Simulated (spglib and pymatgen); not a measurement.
## Ta2O5 in P2/m

Space group P2/m (No. 10); a = 3.841 Å, b = 3.863 Å, c = 6.778 Å, α = γ = 90.00°, β = 105.57°

```tsv
atom	site	symmetry	x	y	z
Ta	2m	m	0.3505	0.0000	0.2087
O	2n	m	0.3379	0.5000	0.2017
O	2m	m	0.8102	0.0000	0.1294
O	1g	2/m	0.5000	0.0000	0.5000
```

### Question
What layers does a cut along (011) meet, and what is the surface unit cell?

### Answer
Surface mesh 3.841 Å × 7.801 Å, angle 103.5°, area 29.14 Å². The stacking repeats (up to a lateral shift) every 3.324 Å. Layers (atoms within 0.1 Å grouped), per mesh:

```
layer  height (Å)  atoms  formal charge  gap to next (Å)
-----  ----------  -----  -------------  ---------------
1            0.00      O             -2             0.26
2            0.26     Ta             +5             0.30
3            0.56      O             -2             0.67
4            1.23      O             -2             0.67
5            1.90      O             -2             0.30
6            2.20     Ta             +5             0.26
7            2.46      O             -2             0.86
```

With formal charges Ta +5, O -2: the layers are charged, but a repeat unit that starts at layer 1 has no dipole, Tasker type II (non-polar for that cut).

The structure is the DFT-relaxed one (GGA, GGA+U or r2SCAN) of Materials Project entry mp-1238961. Analysis: spglib and pymatgen, 0.01 Å.
